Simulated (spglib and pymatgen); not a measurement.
```yaml
crystal:
  lattice:
    - [-2.22757, 2.22757, 15.64857]
    - [2.22757, -2.22757, 15.64857]
    - [2.22757, 2.22757, -15.64857]
  atoms:
    - { symbol: Ce, position: [0.79991, 0.79991, 0.00000] }
    - { symbol: Ce, position: [0.20009, 0.20009, 0.00000] }
    - { symbol: Ce, position: [0.59564, 0.59564, 0.00000] }
    - { symbol: Ce, position: [0.40436, 0.40436, 0.00000] }
    - { symbol: Ce, position: [0.00000, 0.00000, 0.00000] }
    - { symbol: Sb, position: [0.90022, 0.90022, 0.00000] }
    - { symbol: Sb, position: [0.09978, 0.09978, 0.00000] }
    - { symbol: Sb, position: [0.30148, 0.30148, 0.00000] }
    - { symbol: Sb, position: [0.69852, 0.69852, 0.00000] }
    - { symbol: As, position: [0.50000, 0.50000, 0.00000] }
```

Give the reciprocal lattice vectors (with 2π) and the volume of the Brillouin zone.

rows in 1/Å:
```
0.0000  1.4103  0.2008
1.4103  0.0000  0.2008
1.4103  1.4103  0.0000
```

Zone volume 0.7986 Å⁻³.

Reduce the Γ-centred 10×10×10 Monkhorst–Pack mesh by symmetry and time reversal: how many points are left?

102 of 1000.

Structure: Materials Project mp-1226992, relaxed with DFT. By spglib and pymatgen, symprec 0.01 Å.
